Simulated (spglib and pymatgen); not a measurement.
An unreduced description of a crystal follows.

```
CELL_PARAMETERS angstrom
     -0.44876     7.87911     3.91848
     -1.78005     5.41044   -11.08292
     -5.46902     6.16533    -3.11687
ATOMIC_POSITIONS crystal
  Cs 0.12693 0.31929 0.44244
  Cs 0.12693 0.81929 0.44244
  I  0.62693 0.82952 0.92198
  I  0.10647 0.30906 0.96290
  I  0.14739 0.82952 0.92198
  I  0.62693 0.30906 0.96290
  I  0.62693 0.30906 0.44244
  I  0.62693 0.82952 0.44244
  In 0.62693 0.06929 0.44244
  In 0.62693 0.56929 0.44244
```

Task: Reduce this cell to its standard setting and name the space group.

Result: Cubic, point group m-3m, Pearson symbol cF40; the primitive cell holds 10 atoms. Sites, in one of the equivalent choices of origin:

Space group Fm-3m (No. 225); a = 12.4608 Å, b = 12.4608 Å, c = 12.4608 Å, α = 90.00°, β = 90.00°, γ = 90.00°

```tsv
atom	site	symmetry	x	y	z
Cs	8c	-43m	0.2500	0.2500	0.2500
In	4b	m-3m	0.5000	0.5000	0.5000
In	4a	m-3m	0.0000	0.0000	0.0000
I	24e	4m.m	0.0000	0.0000	0.2398
```

The structure is the DFT-relaxed one (GGA, GGA+U or r2SCAN) of Materials Project entry mp-1112643. Worked out with spglib and pymatgen to 0.01 Å.
